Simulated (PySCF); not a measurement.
Precursor series Sc N(CH3)2-Br. All species are isolated molecules in the gas phase. One relaxed conformer stands for each flexible species; it need not be the lowest.

Calculation: PySCF with PBE-D3(BJ)/def2-TZVP // PBE-D3(BJ)/def2-SVP. 

```csv
species,mean distance from the central atom to its bonded neighbours (Å),charge on the central atom (Mulliken) (e),charge on the central atom (meta-Löwdin) (e),HOMO–LUMO gap (eV)
0 of 3 N(CH3)2 replaced by Br,2.712,0.91,1.03,2.49
1 of 3 N(CH3)2 replaced by Br ([Sc(N(CH3)2)2(Br)]),2.465,0.91,1.05,2.61
2 of 3 N(CH3)2 replaced by Br ([Sc(N(CH3)2)(Br)2]),2.575,0.95,1.09,2.56
3 of 3 N(CH3)2 replaced by Br ([Sc(Br)3]),2.425,0.99,1.12,3.10
```
